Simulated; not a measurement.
A user runs the unnamed code on Ge (Pm-3n, 8 atoms in the cell) and asks whether the run is sound. The aim is a self-consistent single point with DFT, PBE, plane waves, default PAW files.

Input as run:

Input for a build of the unnamed code from before 0.2:
```yaml
crystal:
  lattice:
    - [5.376544, 0.000000, 0.000000]
    - [0.000000, 5.376544, 0.000000]
    - [0.000000, 0.000000, 5.376544]
  atoms:
    - { symbol: Ge, position: [0.250000, 0.000000, 0.500000] }
    - { symbol: Ge, position: [0.750000, 0.000000, 0.500000] }
    - { symbol: Ge, position: [0.000000, 0.500000, 0.250000] }
    - { symbol: Ge, position: [0.000000, 0.500000, 0.750000] }
    - { symbol: Ge, position: [0.500000, 0.250000, 0.000000] }
    - { symbol: Ge, position: [0.500000, 0.750000, 0.000000] }
    - { symbol: Ge, position: [0.000000, 0.000000, 0.000000] }
    - { symbol: Ge, position: [0.500000, 0.500000, 0.500000] }
basis:
  ecutrho_ratio: 2
kpoints:
  mp_grid:
    grid: [3, 3, 3]
hamiltonian:
  xc: pbe
  pseudopotentials:
    kind: paw
scf:
  occupations:
    method: fermi_dirac
    width: 0.136
output:
  forces: true
  eigenvalues: true
  stress: true
```

Output, abridged:

```
WARN basis.ecutwfc = 420 eV, the default
WARN basis.ecutrho_ratio = 2 (ecutrho = 840 eV) is below the records' recommended cutoff
settings of this run that can trade accuracy for cost: basis.ecutrho_ratio < 4. Do not mix this run's numbers with those of runs without the same settings …
WARN dft: RAYON_NUM_THREADS=1 ignored (pool sized by the plan → 1); use --threads N
scf.n_bands auto-derived: 69 (N_el = 112.0; filled up to band 56; 68 by the electrons, moments and atoms)
Pseudopotentials: kind: paw
Pseudopotential: Ge, paw, valence charge 14
Crystal: 8 atoms, lattice volume = 155.421 Å³
Basis set: ecut = 420 eV, 2969 PW (Γ), exchange–correlation on 60×60×60 points (8 copies of the dense FFT grid, shifted against one another)
Bands: 69, of which v1, the nominal top of the filled ones, is band 56 counted from 1 (55 counted from 0)
Symmetry: 48 space group operations
Space group: Pm-3n (ITA 223), of the structure as read, at distance tolerance 5.4e-5 Å
k-points: 4 of 27
Initial density: superposition of atomic densities (neutral atoms: chi_scale 0, normalization atom), corrected by the library's trained network
Initial wavefunctions: pseudopotential atomic-orbital guess
Eigensolver: davidson
Functional: x = pbe(κ = 0.804, μ = 0.2195149727645171), c = pbe(β = 0.06672455060314922)
SCF iter   1: F=—  HF=-34357.583737 eV  |F-HF|=—  |Δ(HF+E_count)|=         —  Δρ=1.08e-3  dr2=2.68e-3  ethr=1.77e-3  ⟨swp⟩=7.5  Hψ=1038  notcnv=0
all-band conjugate gradients solve this SCF's bands
preconditioner: auto → Kerker (q_TF=auto, 2.583 Å⁻¹)
SCF iter   2: F=—  HF=-34357.581092 eV  |F-HF|=—  |Δ(HF+E_count)|=   2.64e-3  Δρ=6.64e-4  dr2=9.94e-4  ethr=2.39e-6  ⟨swp⟩=2.0  Hψ=470  notcnv=0
   [... lines left out ...]
SCF iter   5: F=—  HF=-34357.581372 eV  |F-HF|=—  |Δ(HF+E_count)|=   4.41e-4  Δρ=2.69e-5  dr2=1.08e-6  ethr=7.29e-9  ⟨swp⟩=2.0  Hψ=501  notcnv=0
SCF iter   6: F=—  HF=-34357.581372 eV  |F-HF|=—  |Δ(HF+E_count)|=   3.83e-7  Δρ=1.09e-5  dr2=1.17e-7  ethr=9.67e-10  ⟨swp⟩=2.0  Hψ=477  notcnv=0
SCF iter   7: F=-34357.581372 eV  HF=-34357.581372 eV  |F-HF|=7.87e-9  |Δ(HF+E_count)|=   1.31e-7  Δρ=2.80e-6  dr2=1.04e-8  ethr=8.93e-11  ⟨swp⟩=5.8  Hψ=843  notcnv=0
SCF 1 converged in 7 iterations: F = -34357.581372 eV  dr2 = 1.04e-8
Free energy (F): -34357.581372 eV
Internal energy: -34357.392232 eV  (E = F + TS)
E sigma→0 (E₀):  -34357.486802 eV
Entropy (-TS):   -0.189140 eV (-23.643 meV/atom)
Fermi energy:    10.581852 eV
--- Forces (eV/Å), atoms counted from 1 ---
  atom   1  Ge    -0.00000000    -0.00000000     0.00000000
   [... zero for the other atoms too ...]
--- Stress (GPa, compression-positive) ---
        2.305314       0.000000       0.000000
        0.000000       2.305314       0.000000
        0.000000       0.000000       2.305314
  P = ⅓ Tr σ = 2.3053 GPa (23.053 kbar)
  The stress holds the Pulay correction, which leaves out the density cutoff's part. Without it, at fixed plane waves, as pw.x and ABINIT print it …
settings of this run that can trade accuracy for cost: basis.ecutrho_ratio < 4. Do not mix this run's numbers with those of runs without the same settings …
```

Problem. Is this run sound? If not, what is wrong?

Solution. The run is not sound. The fault is a density cutoff or grid that is too coarse. The density and potential grid has to resolve products of orbitals and any augmentation charge. To fix it, restore the density cutoff. The run converged in 7 iterations without an error; against the sound input the free energy goes down by 28.6 meV/atom and the pressure goes from 0.94 to 2.31 GPa. The full log also holds (shortened here): “WARN basis.ecutrho_ratio = 2 (ecutrho = 840 eV) is below the records' recommended cutoff”. At a fixed set of plane waves, without the program's Pulay estimate, the pressure is 2.27 GPa against 0.91 GPa.

An input that runs soundly differs in these lines (not the only fix; some lines may just follow from the change or write a value another way):
```diff
-basis:
-  ecutrho_ratio: 2
```

With that input, the run converged in 7 iterations: free energy E − TS (on the zero of these files) -34357.3523 eV; Fermi level (on the code's own zero) 10.58 eV; pressure 0.94 GPa (DFT, PBE, plane waves, default PAW files).

On the sound input: the starting cell was generated: these elements placed on a structure prototype, without a prior relaxation; it need not be a known phase or ordering of this composition. Its lattice was rescaled by a random factor within 2.5 % of one. The unnamed code's pressure includes its estimate of the finite-basis (Pulay) stress. Without a gap this mesh is coarse (it stands for a supercell whose shortest vector is 16 Å).
